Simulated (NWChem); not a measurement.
System: C$_{2}$H$_{5}$FTe; SMILES CC[Te]F

```xyz
9

Te     0.2297    -0.5989     0.0463
F     -1.7005    -0.3644    -0.1390
C      0.6044     1.4510    -0.4966
C     -0.1895     2.4266     0.3483
H      0.3683     1.5391    -1.5667
H      1.6947     1.5745    -0.3834
H      0.1158     2.3907     1.4045
H     -1.2632     2.1934     0.2983
H     -0.0468     3.4566    -0.0181
```
Atoms are numbered in this order, from 1.

Computed with NWChem. Medium grid unless said otherwise, to which SCAN and Minnesota functionals are sensitive. Structure relaxed at the PBE0/def2-SVP level. def2 effective core potentials on Te; no spin-orbit coupling.

For level MN15/def2-SVP:

```yaml
highest occupied level (eV): -6.56
orbital gap (eV): 5.23
dipole (D): 2.80
```

Q: How do the values read with level OLYP/def2-SVP instead?

A: The highest occupied level (eV) is -4.66, the orbital gap (eV) is 2.09 and the dipole (D) comes out as 2.52.
